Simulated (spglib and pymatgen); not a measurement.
# Cs$_{2}$TlVF$_{6}$: one structure

```
CELL_PARAMETERS angstrom
      0.00000     4.70587     4.70587
      4.70587     0.00000     4.70587
      4.70587     4.70587     0.00000
ATOMIC_POSITIONS crystal
  Cs 0.75000 0.75000 0.75000
  Cs 0.25000 0.25000 0.25000
  V  0.00000 0.00000 0.00000
  Tl 0.50000 0.50000 0.50000
  F  0.78881 0.21119 0.78881
  F  0.21119 0.78881 0.21119
  F  0.78881 0.21119 0.21119
  F  0.21119 0.78881 0.78881
  F  0.78881 0.78881 0.21119
  F  0.21119 0.21119 0.78881
```

Q: Give the reciprocal lattice vectors (with 2π) and the volume of the Brillouin zone.

A: rows in 1/Å:
```
-0.6676   0.6676   0.6676
 0.6676  -0.6676   0.6676
 0.6676   0.6676  -0.6676
```

Zone volume 1.190 Å⁻³.

Q: Reduce the Γ-centred 4×4×4 Monkhorst–Pack mesh by symmetry and time reversal: how many points are left?

A: 8 of 64.

Q: Give a standard band path and its points in this reciprocal basis.

A: This is not unique; one that fits is the path of Hinuma et al. (seekpath, lattice type cF2): Γ–X, X–U, K–Γ, Γ–L, L–W, W–X.

```
point      k1      k2      k3
-----  ------  ------  ------
Γ      0.0000  0.0000  0.0000
X      0.5000  0.0000  0.5000
U      0.6250  0.2500  0.6250
K      0.3750  0.3750  0.7500
L      0.5000  0.5000  0.5000
W      0.5000  0.2500  0.7500
```

The structure is the DFT-relaxed one (GGA, GGA+U or r2SCAN) of Materials Project entry mp-557533. By spglib and pymatgen, symprec 0.01 Å.
